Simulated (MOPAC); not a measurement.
Input file for MOPAC: PM6 on AlF+, 2S+1 = 2, a spin state set in the input, which need not be the lowest, a point of a bond scan (R = 1.489 Å). Charge +1.

```
PM6 1SCF PRECISE CHARGE=1 UHF MS=0.5 THREADS=1
AlF

F      0.00000000 1     0.00000000 1     0.00000000 1
Al     0.00000000 1     0.00000000 1     1.48897100 1
```

It printed:

```
*******************************************************************************
 **                                                                           **
 **                              MOPAC v23.2.5                                **
 **                                                                           **
 *******************************************************************************
 ** MOPAC's Digital Object Identifier: https://doi.org/10.5281/zenodo.6511958 **
 **                                                                           **
 ** Please cite the open-source release paper for use of this MOPAC version:  **
 ** J. E. Moussa and J. J. P. Stewart (2026)                                  **
 ** MOPAC: An open-source semiempirical molecular orbital program             **
 ** J. Open Source Softw., 11(119), 8025, https://doi.org/10.21105/joss.08025 **
 *******************************************************************************

                              PM6 CALCULATION RESULTS

 *******************************************************************************
 *  PM6        - The PM6 Hamiltonian to be used
 *  UHF        - UNRESTRICTED HARTREE-FOCK CALCULATION
 *
 *
 *
 *                 CHARGE ON SYSTEM = +1
 *
 *
 *
 *  MS=        - IN MECI, MAGNETIC COMPONENT OF SPIN =  0.5
 *  PRECISE    - TIGHTER CRITERIA TO BE USED
 *  1SCF       - DO 1 SCF AND THEN STOP
 *  THREADS=1  - MULTI-THREADING NOT USED
 *  T=         - A TIME OF 172800.0 SECONDS REQUESTED
 *  DUMP=N     - RESTART FILE WRITTEN EVERY 7200.0 SECONDS REQUESTED
 *******************************************************************************
PM6 1SCF PRECISE CHARGE=1 UHF MS=0.5 THREADS=1
 AlF

   ATOM   CHEMICAL          X               Y               Z
  NUMBER   SYMBOL      (ANGSTROMS)     (ANGSTROMS)     (ANGSTROMS)

     1       F          0.00000000  *   0.00000000  *   0.00000000  *
     2      Al          0.00000000  *   0.00000000  *   1.48897100  *



          CARTESIAN COORDINATES

    NO.       ATOM           X           Y           Z

     1         F          0.0000      0.0000      0.0000
     2        Al          0.0000      0.0000      1.4890

 General Reference for PM6:
 "Optimization of Parameters for Semiempirical Methods V: Modification of NDDO Approximations
 and Application to 70 Elements", J. J. P. Stewart, J. Mol. Mod., 13, 1173-1213 (2007)
 URL: https://link.springer.com/article/10.1007/s00894-007-0233-4

           Empirical Formula: F Al  =     2 atoms



      MOLECULAR POINT GROUP   :   C*v


          UHF CALCULATION, NO. OF ALPHA ELECTRONS =    5
                           NO. OF BETA  ELECTRONS =    4

 -------------------------------------------------------------------------------
 PM6 1SCF PRECISE CHARGE=1 UHF MS=0.5 THREADS=1
 AlF



     1SCF WAS SPECIFIED, SO BFGS WAS NOT USED
     SCF FIELD WAS ACHIEVED


                              PM6 CALCULATION
                                                       MOPAC v23.2.5 Linux




          FINAL HEAT OF FORMATION =        150.59673 KCAL/MOL =     630.09673 KJ/MOL


          COSMO AREA              =         78.10 SQUARE ANGSTROMS
          COSMO VOLUME            =         63.82 CUBIC ANGSTROMS

          IONIZATION POTENTIAL    =         16.115113 EV
          ALPHA SOMO LUMO (EV)    =        -16.115 -5.291
          BETA  SOMO LUMO (EV)    =        -22.005 -8.835
          NO. OF ALPHA ELECTRONS  =          5
          NO. OF BETA  ELECTRONS  =          4
          MOLECULAR WEIGHT        =         45.9799         POINT GROUP:  C*v

          MOLECULAR DIMENSIONS (Angstroms)

            Atom       Atom       Distance
           Al     2    F     1     1.48897
           Al     2    F     1     0.00000
            F     1   Al     2     0.00000


          SCF CALCULATIONS        =          1





   ATOM   CHEMICAL          X               Y               Z
  NUMBER   SYMBOL      (ANGSTROMS)     (ANGSTROMS)     (ANGSTROMS)

     1       F          0.00000000  *   0.00000000  *   0.00000000  *
     2      Al          0.00000000  *   0.00000000  *   1.48897100  *

                             CARTESIAN COORDINATES

   1    F        0.000000000     0.000000000     0.000000000
   2   Al        0.000000000     0.000000000     1.488971000


           Empirical Formula: F Al  =     2 atoms



      MOLECULAR POINT GROUP   :   C*v


          ALPHA EIGENVALUES
 -47.58983 -22.55410 -21.76515 -21.76515 -16.11511  -5.29079  -5.29079  -1.78161
  75.03542  75.03542  75.29048  75.29048  75.79456


           BETA EIGENVALUES
 -47.39701 -22.47492 -22.00482 -22.00482  -8.83502  -4.94723  -4.94723  -1.30575
  77.16665  77.16665  78.87530  78.87530  79.81668


              NET ATOMIC CHARGES AND DIPOLE CONTRIBUTIONS

  ATOM NO.   TYPE          CHARGE      No. of ELECS.   s-Pop       p-Pop       d-Pop
    1          F          -0.189373        7.1894     1.94542     5.24396
    2         Al           1.189373        1.8106     1.09365     0.68130     0.03568
 DIPOLE           X         Y         Z       TOTAL
 POINT-CHG.     0.000     0.000     4.309     4.309
 HYBRID         0.000     0.000    -0.020     0.020
 SUM            0.000     0.000     4.290     4.290


          ATOMIC ORBITAL ELECTRON POPULATIONS

     Atom    s        px        py        pz      x^2-y^2     xz        z^2       yz        xy
    1  F   1.94542   1.90343   1.90343   1.43710
    2 Al   1.09365   0.08714   0.08714   0.50701   0.00000   0.00943   0.01682   0.00943   0.00000


                    (SZ)    =    0.500000
                    (S**2)  =    0.751139


          ATOMIC ORBITAL SPIN POPULATIONS

    Atom   Total    s     px     py     pz   x^2-y^2  xz     z^2    yz     xy
         Atomic
    1  F  0.1076  0.003  0.007  0.007  0.092
    2 Al  0.8924  0.628 -0.006 -0.006  0.278  0.000 -0.001  0.000 -0.001  0.000

 **********************
 *                    *
 * JOB ENDED NORMALLY *
 *                    *
 **********************




 == MOPAC DONE ==
```

The run finished.

Cost: around 0.020 core-seconds (rough).
